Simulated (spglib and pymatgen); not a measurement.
```
Sn(BiTe2)2
1.0
    2.21953     1.28145    14.45529
   -2.21953     1.28145    14.45529
    0.00000    -2.56290    14.45529
Sn Bi Te
1 2 4
Direct
  0.00000   0.00000   0.00000
  0.57633   0.57633   0.57633
  0.42367   0.42367   0.42367
  0.87062   0.87062   0.87062
  0.12938   0.12938   0.12938
  0.70955   0.70955   0.70955
  0.29045   0.29045   0.29045
```

Compute the reciprocal basis b1, b2, b3 (a_i·b_j = 2π δ_ij).

rows in 1/Å:
```
 1.4154   0.8172   0.1449
-1.4154   0.8172   0.1449
 0.0000  -1.6344   0.1449
```

Zone volume 1.006 Å⁻³.

How many irreducible k-points remain of a Γ-centred 12×12×12 mesh, with time reversal?

189 of 1728.

Which high-symmetry points and path would a band plot use?

Several could match; the one computed here: the path of Hinuma et al. (seekpath, lattice type hR1): Γ–T, T–H_2, H_0–L, L–Γ, Γ–S_0, S_2–F, F–Γ.

```csv
point,k1,k2,k3
Γ,0.0000,0.0000,0.0000
T,0.5000,0.5000,0.5000
H_2,0.8281,0.1719,0.5000
H_0,0.5000,-0.1719,0.1719
L,0.5000,0.0000,0.0000
S_0,0.3360,-0.3360,0.0000
S_2,0.6640,0.0000,0.3360
F,0.5000,0.0000,0.5000
```

Coordinates from mp-38605 of the Materials Project (computed, not measured). Worked out with spglib and pymatgen to 0.01 Å.
